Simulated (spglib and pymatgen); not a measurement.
A powder of EuCuSeO is tetragonal.

Simulated powder pattern, Cu Kα, λ = 1.54184 Å (kinematic, ideal powder, no thermal factors, no anomalous dispersion; the 18 strongest lines at most, above 1 %, up to 2θ = 90°):

| 2θ (°) | I/Imax (%) |
|---|---|
| 24.24 | 4.8 |
| 29.80 | 100 |
| 31.45 | 18 |
| 33.03 | 21 |
| 37.42 | 28 |
| 45.08 | 31 |
| 51.84 | 34 |
| 54.98 | 37 |
| 59.98 | 5.8 |
| 61.91 | 4.8 |
| 65.66 | 9.7 |
| 66.58 | 6.7 |
| 70.21 | 6.3 |
| 73.74 | 8.1 |
| 78.08 | 4.5 |
| 79.81 | 4.5 |
| 84.06 | 5.8 |
| 88.28 | 14 |

**Question.** What lattice and cell parameters give these lines?

**Answer.** Centring P, a = 4.022 Å, b = 4.022 Å, c = 8.993 Å, α = 90.00°, β = 90.00°, γ = 90.00°. Lines: 24.24° (101), 29.80° (102)+(003), 31.45° (110), 33.03° (111), 37.42° (112)+(103), 45.08° (200), 51.84° (114)+(211), 54.98° (212)+(203), 59.98° (213), 61.91° (204)+(006), 65.66° (220), 66.58° (106)+(214), 70.21° (205), 73.74° (302)+(223), 78.08° (312)+(303), 79.81° (206)+(224), 84.06° (216)+(304), 88.28° (314)+(321). The structure behind the pattern has space group P4/nmm, origin choice 1 (No. 129); the lines alone need not fix it.

Coordinates from mp-510596 of the Materials Project (computed, not measured). Worked out with spglib and pymatgen to 0.01 Å.
